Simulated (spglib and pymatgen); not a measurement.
An unreduced description of a crystal follows.

```xyz
18
Lattice="-2.0447 -13.3909 5.3568 6.6761 10.8832 -4.5614 15.3258 21.3174 -4.1960" Properties=species:S:1:pos:R:3 pbc="T T T"
Ce     3.1407    -5.1748     2.6302
Ce    18.6379    26.2158    -6.4746
Ce     5.0864    -1.7290     2.1649
Ce     6.9596     1.5886     1.7170
Ir    11.7764     7.2068     0.2996
Ir    11.6762    16.8181    -4.5425
Ir     7.2805     7.0417    -0.7937
Ir    13.9214    10.9864    -0.2151
Ir     7.3311     4.6727     0.4192
Ir     5.1359     3.2435    -0.2808
Ir     8.4739     8.6852    -2.5615
Ir    16.1368    19.3438    -4.6595
Ir     2.9914    -0.5546     0.2320
Ir    18.2665    23.1317    -5.1768
Ir    16.1638    16.9492    -3.4490
Ir    16.1099    21.7385    -5.8700
Ir    10.6101    12.4715    -3.0626
Ir    -0.3383    -5.9845     2.5009
```

Task: Determine the space group and list the independent atoms.

Result: Trigonal, point group -3m, Pearson symbol hR18; the primitive cell holds 18 atoms. Sites, in one of the equivalent choices of origin:

Space group R-3m, hexagonal axes (No. 166); a = b = 5.326 Å, c = 39.614 Å, α = β = 90.00°, γ = 120.00°

```json
[
 {"atom": "Ce", "site": "6c", "symmetry": "3m", "x": "0.0000", "y": "0.0000", "z": "0.0503"},
 {"atom": "Ce", "site": "6c", "symmetry": "3m", "x": "0.0000", "y": "0.0000", "z": "0.1471"},
 {"atom": "Ir", "site": "3b", "symmetry": "-3m", "x": "0.0000", "y": "0.0000", "z": "0.5000"},
 {"atom": "Ir", "site": "6c", "symmetry": "3m", "x": "0.0000", "y": "0.0000", "z": "0.2778"},
 {"atom": "Ir", "site": "6c", "symmetry": "3m", "x": "0.0000", "y": "0.0000", "z": "0.3891"},
 {"atom": "Ir", "site": "9e", "symmetry": ".2/m", "x": "0.0000", "y": "0.5000", "z": "0.0000"},
 {"atom": "Ir", "site": "18h", "symmetry": ".m", "x": "0.5011", "y": "0.0022", "z": "0.1105"}
]
```

Coordinates from mp-1190097 of the Materials Project (computed, not measured). Worked out with spglib and pymatgen to 0.01 Å.
